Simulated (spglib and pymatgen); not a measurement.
Simulated powder pattern, Cu Kα, λ = 1.54184 Å (kinematic, ideal powder, no thermal factors, no anomalous dispersion; the 14 strongest lines at most, above 1 %, up to 2θ = 90°):

| 2θ (°) | I/Imax (%) |
|---|---|
| 13.84 | 46 |
| 16.00 | 28 |
| 22.70 | 29 |
| 26.68 | 33 |
| 27.89 | 55 |
| 32.31 | 100 |
| 35.30 | 17 |
| 36.25 | 15 |
| 39.85 | 14 |
| 46.35 | 72 |
| 54.96 | 23 |
| 57.63 | 25 |
| 76.96 | 32 |
| 85.94 | 25 |

Which structure gives this pattern?
(A) Rb2LiTlBr6, Fm-3m (No. 225), a = b = c = 11.0820 Å, α = β = γ = 90.00°
(B) Rb2LiTlF6, Fm-3m (No. 225), a = b = c = 8.6913 Å, α = β = γ = 90.00°
(C) Rb2TlAgBr6, Fm-3m (No. 225), a = b = c = 11.2499 Å, α = β = γ = 90.00°

A, Rb2LiTlBr6, Fm-3m (No. 225), a = b = c = 11.0820 Å, α = β = γ = 90.00°

Other candidates: Rb2LiTlF6, DFT-relaxed, Materials Project mp-1113693; Rb2TlAgBr6, DFT-relaxed, Materials Project mp-1111723.

Structure: Materials Project mp-1114027, relaxed with DFT. Analysis: spglib and pymatgen, 0.01 Å.
